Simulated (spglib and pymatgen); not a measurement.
Given:

```cif
data_CeCl6Cs3
_chemical_formula_sum 'Cs3 Ce1 Cl6'
_space_group_name_H-M_alt 'P 1'
_space_group_IT_number 1
_cell_length_a 8.47306
_cell_length_b 8.47306
_cell_length_c 8.47306
_cell_angle_alpha 60.000
_cell_angle_beta 60.000
_cell_angle_gamma 60.000
loop_
_space_group_symop_operation_xyz
  'x, y, z'
loop_
_atom_site_label
_atom_site_type_symbol
_atom_site_fract_x
_atom_site_fract_y
_atom_site_fract_z
_atom_site_occupancy
Cs1 Cs 0.75000 0.75000 0.75000 1
Cs2 Cs 0.25000 0.25000 0.25000 1
Cs3 Cs 0.50000 0.50000 0.50000 1
Ce1 Ce 0.00000 0.00000 0.00000 1
Cl1 Cl 0.77130 0.22870 0.22870 1
Cl2 Cl 0.22870 0.77130 0.77130 1
Cl3 Cl 0.22870 0.77130 0.22870 1
Cl4 Cl 0.77130 0.22870 0.77130 1
Cl5 Cl 0.22870 0.22870 0.77130 1
Cl6 Cl 0.77130 0.77130 0.22870 1
```

Task: Find the space group, the conventional cell and the occupied Wyckoff positions.

Result: Cubic, point group m-3m, Pearson symbol cF40; the primitive cell holds 10 atoms. Sites, in one of the equivalent choices of origin:

Space group Fm-3m (No. 225); a = b = c = 11.9827 Å, α = β = γ = 90.00°

```tsv
atom	site	symmetry	x	y	z
Cs	8c	-43m	0.2500	0.2500	0.2500
Cs	4b	m-3m	0.5000	0.5000	0.5000
Ce	4a	m-3m	0.0000	0.0000	0.0000
Cl	24e	4m.m	0.0000	0.0000	0.2287
```

The structure is the DFT-relaxed one (GGA, GGA+U or r2SCAN) of Materials Project entry mp-1112370. Worked out with spglib and pymatgen to 0.01 Å.
